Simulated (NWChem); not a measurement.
System meant: C4H3N2, doublet; SMILES n1c[c]cnc1

The following NWChem deck was run.

```
start job
memory heap 200 mb stack 900 mb global 1100 mb
geometry units angstroms noautoz
  C      0.000000     0.000000     1.365038
  C      1.202118     0.000000     0.690132
  N      1.200795     0.000000    -0.657930
  C      0.000000     0.000000    -1.245494
  N     -1.200795     0.000000    -0.657930
  C     -1.202118     0.000000     0.690132
  H      2.170033     0.000000     1.185881
  H      0.000000     0.000000    -2.333929
  H     -2.170033     0.000000     1.185881
end
basis spherical
  * library def2-svp
end
dft
  odft
  mult 3
  xc pbe0
  iterations 150
  mulliken
end
task dft energy
```

End of the output:

```
 Summary of "ao basis" -> "" (spherical)
 ------------------------------------------------------------------------------
       Tag                 Description            Shells   Functions and Types
 ---------------- ------------------------------  ------  ---------------------
 *                          def2-svp                  on all atoms

                                 NWChem DFT Module
                                 -----------------

 Summary of "ao basis" -> "ao basis" (spherical)
 ------------------------------------------------------------------------------
       Tag                 Description            Shells   Functions and Types
 ---------------- ------------------------------  ------  ---------------------
 C                          def2-svp                 6       14   3s2p1d
 N                          def2-svp                 6       14   3s2p1d
 H                          def2-svp                 3        5   2s1p

 Summary of "ao basis" -> "ao basis" (spherical)
 ------------------------------------------------------------------------------
       Tag                 Description            Shells   Functions and Types
 ---------------- ------------------------------  ------  ---------------------
 C                          def2-svp                 6       14   3s2p1d
 N                          def2-svp                 6       14   3s2p1d
 H                          def2-svp                 3        5   2s1p

      Symmetry analysis of basis
      --------------------------

        a1         41
        a2         11
        b1         31
        b2         16

  number of electrons :                   41
  multiplicity        :                    3
 ------------------------------------------------------------------------
  no. of electrons and multiplicity not compatible                  41
 ------------------------------------------------------------------------
 ------------------------------------------------------------------------
  current input line :
    24: task dft energy
 ------------------------------------------------------------------------
 ------------------------------------------------------------------------
 There is an error in the input file
 ------------------------------------------------------------------------
 For more information see the NWChem manual at https://nwchemgit.github.io

0: no. of electrons and multiplicity not compatible:Received an Error in Communication
```

**Question.** What is wrong, and how is it mended?

**Answer.** The program refused the input. Cause: the multiplicity doesn't fit the number of electrons (an even count wants an odd multiplicity, and the reverse). This input runs:
```
start job
memory heap 200 mb stack 900 mb global 1100 mb
geometry units angstroms noautoz
  C      0.000000     0.000000     1.365038
  C      1.202118     0.000000     0.690132
  N      1.200795     0.000000    -0.657930
  C      0.000000     0.000000    -1.245494
  N     -1.200795     0.000000    -0.657930
  C     -1.202118     0.000000     0.690132
  H      2.170033     0.000000     1.185881
  H      0.000000     0.000000    -2.333929
  H     -2.170033     0.000000     1.185881
end
basis spherical
  * library def2-svp
end
dft
  odft
  mult 2
  xc pbe0
  iterations 150
  mulliken
end
task dft energy
```
It converges to -263.13413 Ha (PBE0/def2-SVP, spin-unrestricted).
